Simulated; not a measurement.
Input and output of a self-consistent single point for a (001) slab of Sn (cut from a parent of space group no. 227; 4 atoms in the cell) (unnamed code).

Method: PBE, PAW files (plane waves; the unnamed code).

```xyz
4
Lattice="4.6331 0.0000 0.0000 -4.6331 4.6331 0.0000 0.0000 0.0000 16.9275" Properties=species:S:1:pos:R:3 pbc="T T T"
Sn     0.0000     0.0000     7.6425
Sn     2.3166     0.0000     6.0000
Sn    -2.3166     2.3166    10.9275
Sn     0.0000     2.3166     9.2850
```

Reference input (self-consistent single point, DFT, PBE, plane waves, PAW files): basis.ecutwfc = 420 eV; kpoints.mp_grid.grid = 10 10 1; hamiltonian.xc = pbe; hamiltonian.pseudopotentials = {kind: paw} (the program's default PAW files); scf.occupations.method = cold; scf.occupations.width = 0.2 eV. This run's input differs from it in these lines:

Input for the unnamed code:
```diff
@@ -12,3 +12,3 @@
 basis:
-  ecutwfc: 420.0 eV
+  ecutwfc: 335.0 eV
 kpoints:
```

Output, abridged:

```
SCF iter   1: F=—  HF=-24095.198774 eV  |F-HF|=—  |Δ(HF+E_count)|=         —  Δρ=1.31e-2  dr2=1.48e0  ethr=2.60e-3  ⟨swp⟩=1.0  Hψ=6619  notcnv=0
all-band conjugate gradients solve this SCF's bands
preconditioner: auto → LDOS
SCF iter   2: F=—  HF=-24094.898675 eV  |F-HF|=—  |Δ(HF+E_count)|=   3.00e-1  S|Δr|=    0.00e0  Δρ=4.24e-3  dr2=2.09e-1  ethr=2.60e-3  ⟨swp⟩=3.2  Hψ=1837  notcnv=0  defer=1
   [... lines left out ...]
SCF iter   6: F=—  HF=-24094.874986 eV  |F-HF|=—  |Δ(HF+E_count)|=   4.35e-5  S|Δr|=    0.00e0  Δρ=3.68e-5  dr2=8.28e-6  ethr=2.46e-7  ⟨swp⟩=2.0  Hψ=2077  notcnv=0  defer=8
SCF iter   7: F=—  HF=-24094.874978 eV  |F-HF|=—  |Δ(HF+E_count)|=   8.14e-6  S|Δr|=    0.00e0  Δρ=1.67e-5  dr2=1.61e-6  ethr=1.48e-8  ⟨swp⟩=2.0  Hψ=2238  notcnv=0  defer=9
SCF iter   8: F=-24094.874979 eV  HF=-24094.874978 eV  |F-HF|=6.21e-8  |Δ(HF+E_count)|=   3.48e-7  S|Δr|=    0.00e0  Δρ=2.68e-6  dr2=2.16e-8  ethr=1.79e-10  ⟨swp⟩=9.1  Hψ=7195  notcnv=0
SCF 1 converged in 8 iterations: F = -24094.874979 eV  dr2 = 2.16e-8
Stability not checked (fill_not_monotonic)
Free energy (F): -24094.874979 eV
Internal energy: -24094.902484 eV  (E = F + TS)
E sigma→0 (E₀):  -24094.884147 eV
Entropy (-TS):   0.027506 eV (6.876 meV/atom)
Fermi energy:    0.014991 eV
--- Forces (eV/Å), atoms counted from 1 ---
  atom   1  Sn     0.00000000     0.00000000    -0.30057296
  atom   2  Sn     0.00000000     0.00000000    -0.12891807
  atom   3  Sn     0.00000000     0.00000000     0.12891807
  atom   4  Sn     0.00000000     0.00000000     0.30057296
--- Stress (GPa, compression-positive) ---
        0.272224       0.000000       0.000000
        0.000000       0.035807       0.000000
        0.000000       0.000000       0.497979
  P = ⅓ Tr σ = 0.2687 GPa (2.687 kbar)
  The stress holds the Pulay correction. Without it, at fixed plane waves, as pw.x and ABINIT print it: P = 0.2148 GPa
```

The run converged in 8 iterations. Against the reference run the free energy goes up by 2.1 meV/atom and the largest force moves little (0.300 to 0.301 eV/Å).

The starting cell comes from a database of computed structures (which also holds hypothetical and non-ambient phases and stackings), without a prior relaxation at this level. The slab is cut from that crystal, and its faces are unrelaxed. Its lattice was rescaled in the plane by a random factor within 2.5 % of one. The cutoff lies below the one recommended for these files.
